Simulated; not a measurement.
Bond stretch in O₂ (anion, charge -1), doublet.

UKS-PBE = unrestricted PBE/aug-cc-pVTZ; UKS-B3LYP = unrestricted B3LYP/aug-cc-pVTZ; MRCISD+Q = FIC MRCISD+Q on CASSCF(13,8)/aug-cc-pVTZ, frozen core.

Energies relative to the lowest point of each curve near equilibrium, in eV; the last columns give the difference from MRCISD+Q:

```json
[
 {"R / Å": "1.06", "UKS-PBE": "3.082", "UKS-B3LYP": "3.008", "MRCISD+Q": "3.227", "UKS-PBE − MRCISD+Q": "-0.144", "UKS-B3LYP − MRCISD+Q": "-0.219"},
 {"R / Å": "1.14", "UKS-PBE": "1.346", "UKS-B3LYP": "1.272", "MRCISD+Q": "1.403", "UKS-PBE − MRCISD+Q": "-0.057", "UKS-B3LYP − MRCISD+Q": "-0.131"},
 {"R / Å": "1.18", "UKS-PBE": "0.813", "UKS-B3LYP": "0.747", "MRCISD+Q": "0.847", "UKS-PBE − MRCISD+Q": "-0.034", "UKS-B3LYP − MRCISD+Q": "-0.101"},
 {"R / Å": "1.27", "UKS-PBE": "0.157", "UKS-B3LYP": "0.121", "MRCISD+Q": "0.168", "UKS-PBE − MRCISD+Q": "-0.011", "UKS-B3LYP − MRCISD+Q": "-0.047"},
 {"R / Å": "1.28", "UKS-PBE": "0.119", "UKS-B3LYP": "0.087", "MRCISD+Q": "0.129", "UKS-PBE − MRCISD+Q": "-0.009", "UKS-B3LYP − MRCISD+Q": "-0.041"},
 {"R / Å": "1.33", "UKS-PBE": "0.010", "UKS-B3LYP": "0.000", "MRCISD+Q": "0.014", "UKS-PBE − MRCISD+Q": "-0.004", "UKS-B3LYP − MRCISD+Q": "-0.014"},
 {"R / Å": "1.37", "UKS-PBE": "0.000", "UKS-B3LYP": "0.010", "MRCISD+Q": "0.000", "UKS-PBE − MRCISD+Q": "0.000", "UKS-B3LYP − MRCISD+Q": "0.010"},
 {"R / Å": "1.40", "UKS-PBE": "0.028", "UKS-B3LYP": "0.054", "MRCISD+Q": "0.025", "UKS-PBE − MRCISD+Q": "0.004", "UKS-B3LYP − MRCISD+Q": "0.029"},
 {"R / Å": "1.45", "UKS-PBE": "0.129", "UKS-B3LYP": "0.181", "MRCISD+Q": "0.116", "UKS-PBE − MRCISD+Q": "0.013", "UKS-B3LYP − MRCISD+Q": "0.065"},
 {"R / Å": "1.54", "UKS-PBE": "0.429", "UKS-B3LYP": "0.532", "MRCISD+Q": "0.390", "UKS-PBE − MRCISD+Q": "0.039", "UKS-B3LYP − MRCISD+Q": "0.142"},
 {"R / Å": "1.62", "UKS-PBE": "0.773", "UKS-B3LYP": "0.922", "MRCISD+Q": "0.698", "UKS-PBE − MRCISD+Q": "0.076", "UKS-B3LYP − MRCISD+Q": "0.225"},
 {"R / Å": "1.80", "UKS-PBE": "1.635", "UKS-B3LYP": "1.887", "MRCISD+Q": "1.480", "UKS-PBE − MRCISD+Q": "0.154", "UKS-B3LYP − MRCISD+Q": "0.407"},
 {"R / Å": "1.98", "UKS-PBE": "2.417", "UKS-B3LYP": "2.597", "MRCISD+Q": "2.392", "UKS-PBE − MRCISD+Q": "0.026", "UKS-B3LYP − MRCISD+Q": "0.206"},
 {"R / Å": "2.18", "UKS-PBE": "3.015", "UKS-B3LYP": "2.929", "MRCISD+Q": "3.036", "UKS-PBE − MRCISD+Q": "-0.021", "UKS-B3LYP − MRCISD+Q": "-0.107"},
 {"R / Å": "2.41", "UKS-PBE": "3.343", "UKS-B3LYP": "3.103", "MRCISD+Q": "3.445", "UKS-PBE − MRCISD+Q": "-0.103", "UKS-B3LYP − MRCISD+Q": "-0.342"},
 {"R / Å": "2.68", "UKS-PBE": "3.501", "UKS-B3LYP": "3.226", "MRCISD+Q": "—", "UKS-PBE − MRCISD+Q": "—", "UKS-B3LYP − MRCISD+Q": "—"},
 {"R / Å": "2.91", "UKS-PBE": "3.573", "UKS-B3LYP": "3.311", "MRCISD+Q": "—", "UKS-PBE − MRCISD+Q": "—", "UKS-B3LYP − MRCISD+Q": "—"},
 {"R / Å": "3.29", "UKS-PBE": "3.635", "UKS-B3LYP": "3.399", "MRCISD+Q": "—", "UKS-PBE − MRCISD+Q": "—", "UKS-B3LYP − MRCISD+Q": "—"},
 {"R / Å": "3.63", "UKS-PBE": "3.646", "UKS-B3LYP": "3.434", "MRCISD+Q": "—", "UKS-PBE − MRCISD+Q": "—", "UKS-B3LYP − MRCISD+Q": "—"},
 {"R / Å": "4.01", "UKS-PBE": "3.631", "UKS-B3LYP": "3.442", "MRCISD+Q": "—", "UKS-PBE − MRCISD+Q": "—", "UKS-B3LYP − MRCISD+Q": "—"},
 {"R / Å": "4.67", "UKS-PBE": "3.577", "UKS-B3LYP": "3.418", "MRCISD+Q": "—", "UKS-PBE − MRCISD+Q": "—", "UKS-B3LYP − MRCISD+Q": "—"},
 {"R / Å": "5.33", "UKS-PBE": "3.508", "UKS-B3LYP": "3.377", "MRCISD+Q": "—", "UKS-PBE − MRCISD+Q": "—", "UKS-B3LYP − MRCISD+Q": "—"}
]
```

UKS-PBE is furthest from MRCISD+Q at 1.80 (0.154 eV, above); its mean absolute difference over the points is 0.046 eV.

UKS-B3LYP is furthest from MRCISD+Q at 1.80 (0.407 eV, above); its mean absolute difference over the points is 0.139 eV.

Dashes: no converged value, or the column stops at the first point that the program doubted or that broke a chosen test of continuity, which isn't proof of a fault.

The unrestricted determinant behind UKS-PBE is spin-contaminated at 1.06, 1.98 to 5.33 Å (<S²> up to 1.8, against 0.75 for a pure doublet). Where the anion isn't bound against loss of the electron, the finite basis alone holds it. The unrestricted determinant behind UKS-B3LYP is spin-contaminated at 1.98 to 5.33 Å (<S²> up to 1.8, against 0.75 for a pure doublet).
